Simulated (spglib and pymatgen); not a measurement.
```cif
data_Cs4Cu4Se12Zr4
_chemical_formula_sum 'Cs4 Zr4 Cu4 Se12'
_space_group_name_H-M_alt 'Cmcm'
_space_group_IT_number 63
_space_group_name_Hall '-C 2c 2'
_cell_length_a 3.94636
_cell_length_b 16.29879
_cell_length_c 10.28630
_cell_angle_alpha 90.000
_cell_angle_beta 90.000
_cell_angle_gamma 90.000
loop_
_atom_site_label
_atom_site_type_symbol
_atom_site_symmetry_multiplicity
_atom_site_Wyckoff_symbol
_atom_site_fract_x
_atom_site_fract_y
_atom_site_fract_z
_atom_site_occupancy
Cs1 Cs 4 c 0.00000 0.25385 0.25000 1
Zr1 Zr 4 a 0.00000 0.00000 0.00000 1
Cu1 Cu 4 c 0.00000 0.53056 0.25000 1
Se1 Se 8 f 0.00000 0.61190 0.05243 1
Se2 Se 4 c 0.00000 0.06014 0.75000 1
```

Problem. Do the factor-group analysis of the Γ-point phonons.

Solution. Point group mmm, 12 atoms in the primitive cell, 36 modes. Γ = 5Ag + 4B1g + B2g + 5B3g + 2Au + 7B1u + 7B2u + 5B3u. Acoustic: B1u + B2u + B3u. IR active: 6B1u + 6B2u + 4B3u. Raman active: 5Ag + 4B1g + B2g + 5B3g. Silent: 2Au. (Labels as in phonopy's character tables, standard setting.)

Structure: Materials Project mp-7152, relaxed with DFT. Analysis: spglib and pymatgen, 0.01 Å.
